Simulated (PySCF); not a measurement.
Gas-phase reaction: 3 O = O₃

Computed with PySCF and rigid-rotor harmonic-oscillator thermochemistry at 1 bar. 'Table' is the NASA 1993 thermochemical table (part measured, part estimated). After a fit of one offset per element over all species, the range-separated, M06-2X, PBE0/def2-QZVP and CCSD(T)/def2-TZVPP enthalpies, where run, lie to one side of the table for O₃ (+19 kJ/mol): a fault of the table's entry, another state or a shared error of the levels is possible; this was not checked at source. † marks an energy on the PBE0/def2-TZVP geometry and frequencies; other levels use their own. MP2 and CCSD(T) freeze the core. 6-31G* has spherical d functions here. Open shells (unrestricted): O (multiplicity 3); the rest are closed-shell singlets. Spin-orbit splitting is ignored; it lowers the true energy and changes the entropy of O. B3LYP is the form with VWN-RPA correlation. MP2 isn't extrapolated to the basis-set limit. CCSD(T) isn't extrapolated to the basis-set limit. Strong static correlation: O₃. Warning, large T1 diagnostic: O₃ (CCSD(T)/def2-TZVPP†).

```csv
level,"ΔH°(298 K), kJ"
table,-605.7
B3LYP/6-31G*,-574.2
CCSD(T)/def2-TZVPP†,___
HF/def2-TZVP†,___
MP2/def2-SVP†,___
LDA/def2-TZVP†,-999.2
```

Problem. Fill in the missing entries.

Solution. 
- CCSD(T)/def2-TZVPP†, ΔH°(298 K), kJ: -537.1
- HF/def2-TZVP†, ΔH°(298 K), kJ: 233.2
- MP2/def2-SVP†, ΔH°(298 K), kJ: -574.3
